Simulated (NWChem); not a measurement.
Species: CH3AlClI; SMILES [CH3][Al]([Cl])[I]

Results from NWChem. Pople sets run with spherical d functions. Coordinates come from a PBE0/def2-SVP (def2 core potentials past Kr) optimisation.

Question: Order these by “orbital gap (eV)”, lowest first: PBE/3-21G, non-relativistic; PBE/6-311G**, non-relativistic; PBE/STO-3G, non-relativistic.

Answer: PBE/3-21G, non-relativistic (4.49), PBE/6-311G**, non-relativistic (4.66), PBE/STO-3G, non-relativistic (5.72)
